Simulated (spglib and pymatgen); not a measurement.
**Li$_{8}$PrO$_{6}$ structure problem**

```yaml
crystal:
  lattice:
    - [2.86330, 1.65313, 5.61598]
    - [-2.86330, 1.65313, 5.61598]
    - [0.00000, -3.30625, 5.61598]
  atoms:
    - { symbol: Li, position: [0.62874, 0.62874, 0.62874] }
    - { symbol: Li, position: [0.37126, 0.37126, 0.37126] }
    - { symbol: Li, position: [0.49948, 0.09528, 0.77826] }
    - { symbol: Li, position: [0.50052, 0.90472, 0.22174] }
    - { symbol: Li, position: [0.77826, 0.49948, 0.09528] }
    - { symbol: Li, position: [0.22174, 0.50052, 0.90472] }
    - { symbol: Li, position: [0.09528, 0.77826, 0.49948] }
    - { symbol: Li, position: [0.90472, 0.22174, 0.50052] }
    - { symbol: Pr, position: [0.00000, 0.00000, 0.00000] }
    - { symbol: O, position: [0.75602, 0.11378, 0.39942] }
    - { symbol: O, position: [0.24398, 0.88622, 0.60058] }
    - { symbol: O, position: [0.39942, 0.75602, 0.11378] }
    - { symbol: O, position: [0.60058, 0.24398, 0.88622] }
    - { symbol: O, position: [0.11378, 0.39942, 0.75602] }
    - { symbol: O, position: [0.88622, 0.60058, 0.24398] }
```

### Question
Give the reciprocal lattice vectors (with 2π) and the volume of the Brillouin zone.

### Answer
rows in 1/Å:
```
 1.0972   0.6335   0.3729
-1.0972   0.6335   0.3729
 0.0000  -1.2669   0.3729
```

Zone volume 1.555 Å⁻³.

### Question
How many irreducible k-points remain of a Γ-centred 6×6×6 mesh, with time reversal?

### Answer
40 of 216.

The structure is the DFT-relaxed one (GGA, GGA+U or r2SCAN) of Materials Project entry mp-8424. Analysis: spglib and pymatgen, 0.01 Å.
